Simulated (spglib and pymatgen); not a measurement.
## NdCd$_{3}$ in P6₃/mmc

```cif
data_Cd6Nd2
_chemical_formula_sum 'Nd2 Cd6'
_space_group_name_H-M_alt 'P63/mmc'
_space_group_IT_number 194
_space_group_name_Hall '-P 6c 2c'
_cell_length_a 6.78575
_cell_length_b 6.78575
_cell_length_c 4.94944
_cell_angle_alpha 90.000
_cell_angle_beta 90.000
_cell_angle_gamma 120.000
loop_
_atom_site_label
_atom_site_type_symbol
_atom_site_symmetry_multiplicity
_atom_site_Wyckoff_symbol
_atom_site_fract_x
_atom_site_fract_y
_atom_site_fract_z
_atom_site_occupancy
Nd1 Nd 2 d 0.66667 0.33333 0.25000 1
Cd1 Cd 6 h 0.15676 0.31352 0.25000 1
```

Problem. Do the factor-group analysis of the Γ-point phonons.

Solution. Point group 6/mmm, 8 atoms in the primitive cell, 24 modes. Γ = A1g + A2g + 2B1g + E1g + 3E2g + 2A2u + B1u + B2u + 3E1u + E2u. Acoustic: A2u + E1u. IR active: A2u + 2E1u. Raman active: A1g + E1g + 3E2g. Silent: A2g + 2B1g + B1u + B2u + E2u. (Labels as in phonopy's character tables, standard setting.)

Problem. State what symmetry allows for the dielectric, piezoelectric and elastic tensors.

Solution. 
```
Item                                                                                   Result
------------------------  -------------------------------------------------------------------
Point group                                                                             6/mmm
Centre of inversion                                                                       yes
Chiral (Sohncke) group                                                                     no
Spontaneous polarisation                                                            forbidden
Dielectric tensor                                       2 independent; non-zero ε11, ε22, ε33
Piezoelectric tensor                                                                 all zero
Elastic tensor            5 independent; non-zero C11, C12, C13, C22, C23, C33, C44, C55, C66
```

(Cartesian frame: a along x, b in the xy plane; Voigt indices.)

Coordinates from mp-1186303 of the Materials Project (computed, not measured). (spglib and pymatgen; tolerance 0.01 Å.)
